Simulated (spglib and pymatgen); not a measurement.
Space group P2₁/c (No. 14); a = 8.9367 Å, b = 12.4753 Å, c = 8.9019 Å, α = γ = 90.00°, β = 110.31°

```csv
atom,site,symmetry,x,y,z
K,4e,1,0.1844,0.6733,0.0897
K,4e,1,0.3732,0.3715,0.3427
Sb,4e,1,0.1845,0.0063,0.2003
Cl,4e,1,0.6108,0.3852,0.1426
Cl,4e,1,0.1694,0.0751,0.4637
Cl,4e,1,0.7568,0.0943,0.0496
Cl,4e,1,0.0088,0.3470,0.2974
Cl,4e,1,0.4170,0.1391,0.2110
```

**Question.** Do the factor-group analysis of the Γ-point phonons.

**Answer.** Point group 2/m, 32 atoms in the primitive cell, 96 modes. Γ = 24Ag + 24Bg + 24Au + 24Bu. Acoustic: Au + 2Bu. IR active: 23Au + 22Bu. Raman active: 24Ag + 24Bg. Silent: none. (Labels as in phonopy's character tables, standard setting.)

The structure is the DFT-relaxed one (GGA, GGA+U or r2SCAN) of Materials Project entry mp-27241. By spglib and pymatgen, symprec 0.01 Å.
